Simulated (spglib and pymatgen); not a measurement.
# Zr6Al7Cu16H3 in Imm2

Space group Imm2 (No. 44); a = 8.464 Å, b = 8.495 Å, c = 12.070 Å, α = β = γ = 90.00°

```
atom  site  symmetry       x       y       z
----  ----  --------  ------  ------  ------
Zr      8e         1  0.2972  0.2965  0.4993
Zr      2a       mm2  0.0000  0.0000  0.2122
Zr      2a       mm2  0.0000  0.0000  0.7932
Al      8e         1  0.2522  0.2507  0.2510
Al      2b       mm2  0.5000  0.0000  0.4997
Al      2b       mm2  0.5000  0.0000  0.0014
Al      2a       mm2  0.0000  0.0000  0.4999
Cu      4d       m..  0.0000  0.3521  0.1776
Cu      4c       .m.  0.1588  0.5000  0.3313
Cu      4d       m..  0.5000  0.1565  0.3295
Cu      4c       .m.  0.3397  0.0000  0.1707
Cu      4d       m..  0.0000  0.2394  0.3807
Cu      4c       .m.  0.2390  0.0000  0.6190
Cu      4d       m..  0.0000  0.2387  0.6193
Cu      4c       .m.  0.2396  0.0000  0.3814
H       2a       mm2  0.0000  0.0000  0.9698
H       4d       m..  0.0000  0.1802  0.0921
```

### Question
Do the factor-group analysis of the Γ-point phonons.

### Answer
Point group mm2, 32 atoms in the primitive cell, 96 modes. Γ = 30A1 + 15A2 + 25B1 + 26B2. Acoustic: A1 + B1 + B2. IR active: 29A1 + 24B1 + 25B2. Raman active: 29A1 + 15A2 + 24B1 + 25B2. Silent: none. (Labels as in phonopy's character tables, standard setting.)…

### Question
State what symmetry allows for the dielectric, piezoelectric and elastic tensors.

### Answer
| Quantity | Value |
|---|---|
| Point group | mm2 |
| Centre of inversion | no |
| Chiral (Sohncke) group | no |
| Spontaneous polarisation | allowed, components z |
| Dielectric tensor | 3 independent; non-zero ε11, ε22, ε33 |
| Piezoelectric tensor | 5 independent; non-zero d15, d24, d31, d32, d33 |
| Elastic tensor | 9 independent; non-zero C11, C12, C13, C22, C23, C33, C44, C55, C66 |

(Cartesian frame: a along x, b in the xy plane; Voigt indices.)

Structure: Materials Project mp-1215380, relaxed with DFT. Analysis: spglib and pymatgen, 0.01 Å.
